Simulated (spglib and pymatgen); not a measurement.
Space group P6₃/mmc (No. 194); a = b = 8.646 Å, c = 8.657 Å, α = β = 90.00°, γ = 120.00°

| atom | site | symmetry | x | y | z |
|---|---|---|---|---|---|
| Hf | 6h | mm2 | 0.5391 | 0.0783 | 0.2500 |
| Hf | 12k | .m. | 0.1968 | 0.3936 | 0.0439 |
| Ge | 2c | -6m2 | 0.3333 | 0.6667 | 0.2500 |
| Mo | 2a | -3m. | 0.0000 | 0.0000 | 0.0000 |
| Mo | 6h | mm2 | 0.2197 | 0.1099 | 0.2500 |

The cell is strained by -3 % along [111]; perpendicular directions and fractional coordinates are kept.

Give the symmetry of the changed crystal and its independent sites.

Monoclinic, point group 2/m (order 4, from 24), Pearson symbol mS56. Geometry alone; nothing is said of energy. Sites in one of the equivalent settings:

Space group C2/c (No. 15); a = 8.518 Å, b = 14.976 Å, c = 8.528 Å, α = γ = 90.00°, β = 91.74°

```json
[
 {"atom": "Hf", "site": "8f", "symmetry": "1", "x": "0.1913", "y": "0.2696", "z": "0.2500"},
 {"atom": "Hf", "site": "4e", "symmetry": "2", "x": "0.0000", "y": "0.4609", "z": "0.2500"},
 {"atom": "Hf", "site": "8f", "symmetry": "1", "x": "0.2952", "y": "0.0984", "z": "0.0439"},
 {"atom": "Hf", "site": "8f", "symmetry": "1", "x": "0.0000", "y": "0.1968", "z": "0.5439"},
 {"atom": "Hf", "site": "8f", "symmetry": "1", "x": "0.2048", "y": "0.5984", "z": "0.0439"},
 {"atom": "Ge", "site": "4e", "symmetry": "2", "x": "0.0000", "y": "0.6667", "z": "0.2500"},
 {"atom": "Mo", "site": "4a", "symmetry": "-1", "x": "0.0000", "y": "0.0000", "z": "0.0000"},
 {"atom": "Mo", "site": "8f", "symmetry": "1", "x": "0.1648", "y": "0.0549", "z": "0.7500"},
 {"atom": "Mo", "site": "4e", "symmetry": "2", "x": "0.0000", "y": "0.1099", "z": "0.2500"}
]
```

Structure: Materials Project mp-1193359, relaxed with DFT. By spglib and pymatgen, symprec 0.01 Å.
